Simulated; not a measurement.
## G0W0 on several functionals: BaNaYWO6 (F-43m)

One-shot GW is not self-consistent; how far does the start matter for BaNaYWO6 (F-43m)?

Calculated with an electronic-structure code; G0W0 on several functionals, plane waves, PAW.

### Step 1. Starting point

The structure is cubic, space group F-43m (No. 216). The conventional cell has a = 8.414 Å, b = 8.414 Å, c = 8.414 Å, α = 90.00°, β = 90.00°, γ = 90.00°. Na has 12 O at 2.98 Å nearest. Nearest to Ba lie 12 O at 2.98 Å. Nearest to Y lie 6 O at 2.25 Å. W has 6 O at 1.96 Å nearest. Nearest to O lie 1 W at 1.96 Å and 1 Y at 2.25 Å and 2 Ba at 2.98 Å and 2 Na at 2.98 Å. Farther neighbours and most contacts between anions are not listed.

The cell and positions are those that the Materials Project relaxed with its own functionals (PBE, PBE+U or r2SCAN), kept fixed. Spin-orbit coupling is left out unless a step names it.

### Step 2. G0W0 on LDA

G0W0 replaces the xc potential by the self-energy, built once from these orbitals. Only a window of levels is corrected, while the sums run over the empty bands that the input names. This step takes PAW set soft_1 files.

This step: G0W0 on LDA, plane waves, PAW; PAW set soft_1.

input.yaml

```yaml
crystal:
  lattice:
    - [0.0, 4.20678254, 4.20678254]
    - [4.20678254, 0.0, 4.20678254]
    - [4.20678254, 4.20678254, 0.0]
  atoms:
    - { symbol: Na, position: [0.25, 0.25, 0.25] }
    - { symbol: Ba, position: [0.75, 0.75, 0.75] }
    - { symbol: "Y", position: [0.5, 0.5, 0.5] }
    - { symbol: W, position: [0.0, 0.0, 0.0] }
    - { symbol: O, position: [0.7675462, 0.2324538, 0.2324538] }
    - { symbol: O, position: [0.2324538, 0.7675462, 0.7675462] }
    - { symbol: O, position: [0.7675462, 0.7675462, 0.2324538] }
    - { symbol: O, position: [0.2324538, 0.2324538, 0.7675462] }
    - { symbol: O, position: [0.2324538, 0.7675462, 0.2324538] }
    - { symbol: O, position: [0.7675462, 0.2324538, 0.7675462] }
kpoints:
  mp_grid: { grid: [4, 4, 4] }
hamiltonian:
  xc: lda
  pseudopotentials: { kind: paw, paw: { folder: soft_1 }, xc_functional: pbe }
scf:
  occupations: { method: fixed }
gw:
  n_empty_bands: 816
  ecut_chi: 180.0
  qp_bands: [v3, c3]
  qp_kpoints: band_edges
  screening: { model: contour_deformation }
```

The run is started by

```console
$ dft run input.yaml --threads 2 --pin off --max-ram 92160MiB --backend cuda --events-out ev --progress --plain --runs-dir out --devices 1 --max-vram 13GiB
```

Numbers of over 12 decimals in the logs are rounded to 6 here.

What it wrote:

```text
GPUs: using 1 of 1 available (devices: 1).
Engine: dft, x86_64-unknown-linux-gnu
Pseudopotentials: kind: paw
Pseudopotential: Na, paw, valence charge 9, recommended cutoff 420 eV (normal), soft_1/Na.paw
Pseudopotential: Ba, paw, valence charge 10, recommended cutoff 420 eV (normal), soft_1/Ba.paw
Pseudopotential: Y, paw, valence charge 11, recommended cutoff 420 eV (normal), soft_1/Y.paw
Pseudopotential: W, paw, valence charge 14, recommended cutoff 420 eV (normal), soft_1/W.paw
Pseudopotential: O, paw, valence charge 6, recommended cutoff 420 eV (normal), soft_1/O.paw
Functional definition: SPW92
  exchange = slater_x
  correlation = pw_c
device memory: the entry about to start is reckoned to put 1.9 GiB on a device that reports 68.1 GiB free (of which the cap on the GPU budget leaves the run 13.0 GiB)
GPU FFT provider: cuFFT
GPU libraries: cuBLAS 13.8.2, cuFFT 12.4.0, cuSOLVER 12.3.4
Crystal: 10 atoms, lattice volume = 148.895 Å³
Basis set: ecut = 420 eV, 2891 PW (Γ)
Bands: 50, of which v1, the nominal top of the filled ones, is band 40 counted from 1 (39 counted from 0)
Symmetry: 24 space group operations
Space group: F-43m (ITA 216), of the structure as read, at distance tolerance 5.3e-5 Å
k-points: 8 of 64 (time reversal used)
Non-local potential: Na, projectors of the file, l = 0: 3, l = 1: 2, l = 2: 1
Non-local potential: Ba, projectors of the file, l = 0: 3, l = 1: 2, l = 2: 2, l = 3: 2
Non-local potential: Y, projectors of the file, l = 0: 3, l = 1: 2, l = 2: 2, l = 3: 1
Non-local potential: W, projectors of the file, l = 0: 3, l = 1: 2, l = 2: 2, l = 3: 1
Non-local potential: O, projectors of the file, l = 0: 2, l = 1: 2, l = 2: 1
PAW form: soft (Blöchl's): semilocal exchange-correlation on the pseudo side does not see the compensation charge
PAW frozen core: Na, regenerated for the run's functional, and the local potential with it (the file was generated under x = pbe(κ = 0.804, μ = 0.219515), c = pbe(β = 0.066725))
PAW frozen core: Ba, regenerated for the run's functional, and the local potential with it (the file was generated under x = pbe(κ = 0.804, μ = 0.219515), c = pbe(β = 0.066725))
PAW frozen core: Y, regenerated for the run's functional, and the local potential with it (the file was generated under x = pbe(κ = 0.804, μ = 0.219515), c = pbe(β = 0.066725))
PAW frozen core: W, regenerated for the run's functional, and the local potential with it (the file was generated under x = pbe(κ = 0.804, μ = 0.219515), c = pbe(β = 0.066725))
PAW frozen core: O, regenerated for the run's functional, and the local potential with it (the file was generated under x = pbe(κ = 0.804, μ = 0.219515), c = pbe(β = 0.066725))
PAW one-centre angular grid: Na, 110 points (default); XC on 64 Gauss nodes
PAW one-centre angular grid: Ba, 194 points (default); XC on 64 Gauss nodes
PAW one-centre angular grid: Y, 590 points (default); XC on 64 Gauss nodes
PAW one-centre angular grid: W, 590 points (default); XC on 64 Gauss nodes
PAW one-centre angular grid: O, 110 points (default); XC on 64 Gauss nodes
Initial density: superposition of atomic densities (chi_scale 0.1, normalization cell, long waves kept (reshape's long-wave potential 0.01 eV rms))
Initial wavefunctions: pseudopotential atomic-orbital guess
GPU buffer pool allocated for 64000 grid points (all kernels)
GPU transforms: local potential and band sums: pruned to the plane-wave sphere, on 40×40×40
Functional: x = slater, c = lda
SCF iter   1: F=—  HF=-24473.395002 eV  |F-HF|=—  |Δ(HF+E_count)|=         —  Δρ=8.15e-2  dr2=2.63e1  ethr=3.10e-3  ⟨swp⟩=5.4  Hψ=1341  notcnv=0  defer=51
preconditioner: auto → Resta (q_TF=auto, 2.460 Å⁻¹)  ε∞=4.2  [insulator: Δε(μ)=2.752 eV  Ē_g=13.248 eV  n_scr=26 (ndim 8)  ℏωp=23.6 eV  f_vac=0.000  ε∞_Penn≈4.2]
SCF iter   2: F=—  HF=-24466.927229 eV  |F-HF|=—  |Δ(HF+E_count)|=    6.47e0  Δρ=2.89e-2  dr2=1.68e0  ethr=3.10e-3  ⟨swp⟩=3.5  Hψ=918  notcnv=0  defer=56
SCF iter   3: F=—  HF=-24466.538658 eV  |F-HF|=—  |Δ(HF+E_count)|=   3.89e-1  Δρ=1.11e-2  dr2=2.26e-1  ethr=2.10e-3  ⟨swp⟩=2.4  Hψ=569  notcnv=0  defer=57
SCF iter   4: F=—  HF=-24466.493535 eV  |F-HF|=—  |Δ(HF+E_count)|=   4.51e-2  Δρ=7.92e-3  dr2=6.95e-2  ethr=2.82e-4  ⟨swp⟩=2.0  Hψ=691  notcnv=0  defer=57
SCF iter   5: F=—  HF=-24466.478527 eV  |F-HF|=—  |Δ(HF+E_count)|=   1.50e-2  Δρ=2.18e-3  dr2=1.04e-2  ethr=8.69e-5  ⟨swp⟩=2.0  Hψ=622  notcnv=0  defer=58
SCF iter   6: F=—  HF=-24466.477725 eV  |F-HF|=—  |Δ(HF+E_count)|=   8.03e-4  Δρ=1.40e-3  dr2=5.13e-3  ethr=1.29e-5  ⟨swp⟩=2.9  Hψ=720  notcnv=0  defer=59
SCF iter   7: F=—  HF=-24466.476938 eV  |F-HF|=—  |Δ(HF+E_count)|=   7.86e-4  Δρ=6.90e-4  dr2=1.25e-3  ethr=6.41e-6  ⟨swp⟩=2.0  Hψ=534  notcnv=0  defer=58
SCF iter   8: F=—  HF=-24466.476688 eV  |F-HF|=—  |Δ(HF+E_count)|=   2.51e-4  Δρ=1.83e-4  dr2=9.18e-5  ethr=1.56e-6  ⟨swp⟩=2.0  Hψ=473  notcnv=0  defer=57
SCF iter   9: F=—  HF=-24466.476667 eV  |F-HF|=—  |Δ(HF+E_count)|=   2.12e-5  Δρ=2.59e-5  dr2=1.46e-6  ethr=1.15e-7  ⟨swp⟩=2.4  Hψ=535  notcnv=0  defer=46
SCF iter  10: F=-24466.476666 eV  HF=-24466.476666 eV  |F-HF|=5.15e-9  |Δ(HF+E_count)|=   4.94e-7  Δρ=3.45e-6  dr2=2.64e-8  ethr=1.25e-10  ⟨swp⟩=11.2  Hψ=1964  notcnv=0
SCF 1 converged in 10 iterations: F = -24466.476666 eV  dr2 = 2.64e-8
  greatest PAW one-centre occupation: 0.999 electrons in one spin orbital (limit 2), on the W atom at site 3 (counted from 0), in its partial waves of l = 0
device memory: the entry about to start is reckoned to put 2.4 GiB on a device that reports 66.9 GiB free (of which the cap on the GPU budget leaves the run 13.0 GiB)
NSCF: frozen V_eff on 8 k-points
the band table was solved once the SCF had ended and its energy, with any forces and stress, was formed, with the checks that follow a solve (1542 applications of the Hamiltonian). They found nothing against the state; the energy, forces and stress were not computed again (output.eigenvalues in the input reference)
device memory: the entry about to start is reckoned to put 6.6 GiB on a device that reports 64.8 GiB free (of which the cap on the GPU budget leaves the run 13.0 GiB)
NSCF: frozen V_eff on 8 k-points
G₀W₀ screening: q 1/8
[... further progress lines ...]
device memory: the entry about to start is reckoned to put 0.8 GiB on a device that reports 50.0 GiB free (of which the cap on the GPU budget leaves the run 13.0 GiB)
NSCF: frozen V_eff on 1 k-points
SCF converged after 10 iterations
Free energy (F): -24466.476666 eV
Harris-Foulkes:  -24466.476666 eV  (|F-HF|=5.15e-9)
Internal energy: -24466.476666 eV  (E = F + TS)
E sigma→0 (E₀):  -24466.476666 eV
Fermi energy:    7.214288 eV
--- Per-component energies (eV) ---
  E_band       = -618.628926
  E_kinetic    = 2002.259817
  E_local      = -5552.807509  (includes V_loc(G=0)·N_el)
  E_nonlocal   = 709.246266
  E_hartree    = 1994.424371
  E_xc         = -1096.151317
  E_vxc        = -1152.836959  (∫ρ·V_xc dr)
  E_paw        = -17247.788833  (= ΣΔE_a)
  E_vpaw       = -613.343565  (= ΣTr[D̂ρ^β])
  E_aug_tail   = 0.004933  (compensation charges beyond the density's cutoff)
  E_ewald      = -5277.282168
  E_core_change = 1.617773  (= ΣΔE_core)
  E_smearing   = -0.000000  (= −TS)
  E_closure    = 0.000000  (closes the sum)
  Σ components = -24466.476666   (vs F -24466.476666, Δ=0.00e0)
--- Band table (eV; the first three rows and the last of 8) ---
  k-point 0: bands = [... 36 lower, 6.6589, 7.2143, 7.2143, 7.2143, 9.6157, 9.6157, 9.6157, 11.4558, ... 6 higher]
  k-point 1: bands = [... 36 lower, 6.3746, 6.9923, 6.9923, 7.0912, 9.9656, 10.0904, 10.0904, 12.1992, ... 6 higher]
  k-point 2: bands = [... 36 lower, 6.4225, 6.7639, 6.7639, 6.9242, 10.3415, 10.5388, 10.5388, 13.0813, ... 6 higher]
  k-point 7: bands = [... 36 lower, 6.1751, 6.1861, 6.6706, 6.9126, 10.2976, 10.4095, 10.9729, 13.4259, ... 6 higher]
--- G₀W₀: contour deformation, 7 samples at zero and on the imaginary axis and 2 off it, 64 q-points, 816 empty bands' worth ---
  eigenvalues of the whole cell's RPA ε∞ on this k-mesh (on a slab, of 1 + 4πα/V) = 4.5995, 4.5995, 4.5995; static W/v taken at q = 0 is 0.217415
  bands read: the sum over 856 bands ends inside a degenerate multiplet in 3 slots, whose members it reads at an even weight; the widest, k=1: bands 856 to 857 (counted from 1) at 1/2 each
  gw.qp_kpoints: band_edges: 8 of 8 stored k-points solved, in 1 pass; an edge of the gap read off the rows below is read off those points alone
    ik  band        ε_KS         Σx   Σc(E_QP)       V_xc       Z   E_QP_lin       E_QP  E_QP is
     0    38      7.2143   -25.6074     4.3744   -20.7181  0.7157     6.6941     6.6994  root
     0    39      7.2143   -25.6074     4.3744   -20.7181  0.7157     6.6941     6.6994  root
     0    40      7.2143   -25.6074     4.3744   -20.7181  0.7157     6.6941     6.6994  root
     0    41      9.6157   -13.3410    -4.3476   -18.6877  0.7825    10.6282    10.6147  root
     0    42      9.6157   -13.3410    -4.3476   -18.6877  0.7825    10.6282    10.6147  root
     0    43      9.6157   -13.3410    -4.3476   -18.6877  0.7825    10.6282    10.6147  root
     1    38      6.9923   -25.2176     4.3776   -20.3044  0.7149     6.4506     6.4566  root
     1    39      6.9923   -25.2176     4.3776   -20.3044  0.7149     6.4506     6.4566  root
     1    40      7.0912   -25.4381     4.3969   -20.5142  0.7145     6.5585     6.5643  root
     1    41      9.9656   -13.9561    -4.4441   -19.4163  0.7749    10.9970    10.9816  root
     1    42     10.0904   -14.4382    -4.3666   -19.8222  0.7700    11.1235    11.1078  root
     1    43     10.0904   -14.4382    -4.3666   -19.8222  0.7700    11.1235    11.1078  root
     2    38      6.7639   -24.9324     4.3978   -19.9778  0.7136     6.2003     6.2072  root
     2    39      6.7639   -24.9324     4.3978   -19.9778  0.7136     6.2003     6.2072  root
     2    40      6.9242   -25.2066     4.4422   -20.2171  0.7125     6.3704     6.3769  root
     2    41     10.3415   -14.7311    -4.5951   -20.3582  0.7653    11.3915    11.3734  root
     2    42     10.5388   -15.3736    -4.5441   -20.9619  0.7577    11.6024    11.5830  root
     2    43     10.5388   -15.3736    -4.5441   -20.9619  0.7577    11.6024    11.5830  root
     3    38      6.8250   -25.0528     4.3726   -20.1346  0.7144     6.2729     6.2795  root
     3    39      6.8250   -25.0528     4.3726   -20.1346  0.7144     6.2729     6.2795  root
     3    40      7.2023   -25.5776     4.3763   -20.6837  0.7157     6.6794     6.6848  root
     3    41      9.5508   -13.1786    -4.4429   -18.6266  0.7843    10.5696    10.5559  root
     3    42     10.4344   -15.3747    -4.4253   -20.8410  0.7596    11.4936    11.4753  root
     3    43     10.4344   -15.3747    -4.4253   -20.8410  0.7596    11.4936    11.4753  root
[...]
6    42     10.9747   -16.7837    -4.6537   -22.5230  0.7416    12.0853    12.0603  root
     6    43     10.9747   -16.7837    -4.6537   -22.5230  0.7416    12.0853    12.0603  root
     7    38      6.1861   -25.7492     4.2135   -20.9273  0.7308     5.5699     5.5777  root
     7    39      6.6706   -24.6470     4.3365   -19.7648  0.7144     6.1184     6.1250  root
     7    40      6.9126   -25.0556     4.3938   -20.1166  0.7134     6.3609     6.3675  root
     7    41     10.2976   -14.8259    -4.5249   -20.3825  0.7651    11.3468    11.3292  root
     7    42     10.4095   -15.4155    -4.4418   -20.9012  0.7597    11.4717    11.4534  root
     7    43     10.9729   -16.7669    -4.6597   -22.5121  0.7417    12.0834    12.0584  root
```

The job ended after 65 s (1 × NVIDIA H100 80GB HBM3 (shared by 6 runs) with 2 threads of AMD EPYC 7R13 (Zen 3), shared host; peak memory 2.6 GiB; 98 s of CPU time).

This step gave:

- bands summed: 856
- RPA ε∞ on this mesh (eigenvalues): 4.600, 4.600, 4.600
- plane waves in the screening matrix: 869
- q-points in the mesh: 64
- G0W0 gap on the mesh: 3.826 eV
- k of the valence top: 0, 0, 0
- k of the conduction bottom: 0, -0.5, -0.5
- starting gap on the mesh: 2.299 eV
- Z at the valence top: 0.7157
- Z at the conduction bottom: 0.7849
- least direct G0W0 gap on the computed points: 3.855 eV

The gap on the mesh goes from 2.30 eV to 3.83 eV, a correction of +1.53 eV. Between the two edge states, bare exchange in place of the xc potential would open the gap by 10.42 eV, and correlation takes back 8.89 eV.

[end of part 1 of 2]

[Paths, hosts, dates, memory and timing lines, banners, echoed tables and standing remarks are left out of the program output.]

[Logs are printed without paths, hosts, clocks, repeated set-up lines and the standing remarks that a program may print on its own settings, such as how far it seeks lower states.]

[Runs of the session that timed out or met a known fault of the program may be left out.]

[Cells called generated may have been cut or substituted from an entry of the Crystallography Open Database or the Materials Project.]

[Hosts, paths, dates, database ids (printed as entryN), source tags and the programs' standing remarks are cut or masked in the printed files.]
